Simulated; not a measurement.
Input (BHLYP/def2-TZVPD):

Input for the program:
```yaml
crystal:
  periodic: [false, false, false]
  atoms:
    - {symbol: B, position_ang: [0.01974253, 0.02974738, -1.71195328]}
    - {symbol: Na, position_ang: [-0.01462358, -0.02203431, 1.26806862]}
    - {symbol: H, position_ang: [1.21694813, 0.03048893, -1.78254692]}
    - {symbol: H, position_ang: [-0.57698069, 1.06745601, -1.78521617]}
    - {symbol: H, position_ang: [-0.57782073, -1.00430438, -1.82122535]}
basis:
  gaussian:
    orbitals: def2-TZVPD
hamiltonian:
  xc: {name: BHLYP}
total_charge: -1
output: {forces: true}
```

Output:

```
Functional definition: BHLYP
integrals: 0.03 GiB planned
702 factors; their error is unknown
mean field: 0.25 GiB planned
mean field evaluation 1: about -5139.7485 eV, gradient 8.3e0 eV
mean field evaluation 2: about -5139.6626 eV, gradient 1.1e1 eV
mean field evaluation 4: about -5140.2164 eV, gradient 3.2e-1 eV
mean field evaluation 8: about -5140.2750 eV, gradient 4.7e-3 eV
mean field evaluation 16: about -5140.2750 eV, gradient 2.5e-5 eV
mean field -5140.27496718 eV, -188.9016208403 hartree, gradient 2.5e-5 eV, S^2 0.000000; 0 other end points of the search recorded, 0 dependent functions left out
the calculation of the forces begins
reference -5140.27516274 eV, -188.9016280271 hartree; 10, 10 occupied and 89, 89 virtual orbitals, 702 factors
Total energy: -5140.27516274 eV, -188.9016280271 hartree
Atom 0 at     0.019743     0.029747    -1.711953 Å, force    -0.000193    -0.000294     0.016935 eV/Å
Atom 1 at    -0.014624    -0.022034     1.268069 Å, force     0.000898     0.001358    -0.078138 eV/Å
Atom 2 at     1.216948     0.030489    -1.782547 Å, force    -0.173025    -0.000250     0.018405 eV/Å
Atom 3 at    -0.576981     1.067456    -1.785216 Å, force     0.086099    -0.150029     0.018799 eV/Å
Atom 4 at    -0.577821    -1.004304    -1.821225 Å, force     0.086221     0.149215     0.024000 eV/Å
Dipole moment:     0.005331     0.008029    -0.462046 e Å
```

It need not be the lowest isomer of its formula.
